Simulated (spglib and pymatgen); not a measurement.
ErSi$_{3}$Ni$_{5}$ structure problem

This cell was written in a non-standard basis with a shifted origin.

```cif
data_Er4Ni20Si12
_chemical_formula_sum 'Er4 Ni20 Si12'
_space_group_name_H-M_alt 'P 1'
_space_group_IT_number 1
_cell_length_a 19.81972
_cell_length_b 20.17680
_cell_length_c 19.05063
_cell_angle_alpha 19.233
_cell_angle_beta 22.576
_cell_angle_gamma 40.415
loop_
_space_group_symop_operation_xyz
  'x, y, z'
loop_
_atom_site_label
_atom_site_type_symbol
_atom_site_fract_x
_atom_site_fract_y
_atom_site_fract_z
_atom_site_occupancy
Er1 Er 0.58885 0.75823 0.37037 1
Er2 Er 0.08885 0.51363 0.61497 1
Er3 Er 0.30065 0.97003 0.65857 1
Er4 Er 0.80065 0.72543 0.90317 1
Ni1 Ni 0.45855 0.88753 0.24107 1
Ni2 Ni 0.45015 0.86573 0.76287 1
Ni3 Ni 0.05925 0.96293 0.16567 1
Ni4 Ni 0.95015 0.12873 0.49987 1
Ni5 Ni 0.15045 0.62673 0.00187 1
Ni6 Ni 0.64495 0.37613 0.25247 1
Ni7 Ni 0.24455 0.47573 0.65287 1
Ni8 Ni 0.93095 0.59613 0.03247 1
Ni9 Ni 0.74455 0.10753 0.02107 1
Ni10 Ni 0.95855 0.12373 0.00487 1
Ni11 Ni 0.83025 0.23393 0.39467 1
Ni12 Ni 0.43095 0.35993 0.26867 1
Ni13 Ni 0.14495 0.00793 0.62067 1
Ni14 Ni 0.73905 0.71533 0.41327 1
Ni15 Ni 0.23905 0.85693 0.27167 1
Ni16 Ni 0.55925 0.24973 0.87887 1
Ni17 Ni 0.93935 0.61793 0.51067 1
Ni18 Ni 0.43935 0.35493 0.77367 1
Ni19 Ni 0.65045 0.76833 0.86027 1
Ni20 Ni 0.33025 0.52073 0.10787 1
Si1 Si 0.36935 0.56953 0.55907 1
Si2 Si 0.70715 0.13303 0.49557 1
Si3 Si 0.18235 0.10823 0.02037 1
Si4 Si 0.02015 0.91413 0.71447 1
Si5 Si 0.52975 0.66373 0.96487 1
Si6 Si 0.52015 0.22033 0.40827 1
Si7 Si 0.35975 0.99373 0.13487 1
Si8 Si 0.02975 0.48993 0.13867 1
Si9 Si 0.86935 0.26333 0.86527 1
Si10 Si 0.68235 0.35063 0.77797 1
Si11 Si 0.20715 0.37543 0.25317 1
Si12 Si 0.85975 0.81993 0.30867 1
```

Problem. Determine the space group and list the independent atoms.

Solution. Orthorhombic, point group mmm, Pearson symbol oP36; the primitive cell holds 36 atoms. Sites, in one of the equivalent choices of origin:

Space group Pnma (No. 62); a = 18.672 Å, b = 3.779 Å, c = 6.647 Å, α = β = γ = 90.00°

```json
[
 {"atom": "Er", "site": "4c", "symmetry": ".m.", "x": "0.1441", "y": "0.2500", "z": "0.8777"},
 {"atom": "Si", "site": "4c", "symmetry": ".m.", "x": "0.4150", "y": "0.2500", "z": "0.0869"},
 {"atom": "Si", "site": "4c", "symmetry": ".m.", "x": "0.2376", "y": "0.2500", "z": "0.3788"},
 {"atom": "Si", "site": "4c", "symmetry": ".m.", "x": "0.0754", "y": "0.7500", "z": "0.1531"},
 {"atom": "Ni", "site": "4c", "symmetry": ".m.", "x": "0.2002", "y": "0.7500", "z": "0.1841"},
 {"atom": "Ni", "site": "4c", "symmetry": ".m.", "x": "0.4946", "y": "0.2500", "z": "0.3685"},
 {"atom": "Ni", "site": "4c", "symmetry": ".m.", "x": "0.0138", "y": "0.2500", "z": "0.6181"},
 {"atom": "Ni", "site": "4c", "symmetry": ".m.", "x": "0.1145", "y": "0.2500", "z": "0.3566"},
 {"atom": "Ni", "site": "4c", "symmetry": ".m.", "x": "0.2943", "y": "0.2500", "z": "0.0708"}
]
```

Structure: Materials Project mp-1204590, relaxed with DFT. (spglib and pymatgen; tolerance 0.01 Å.)
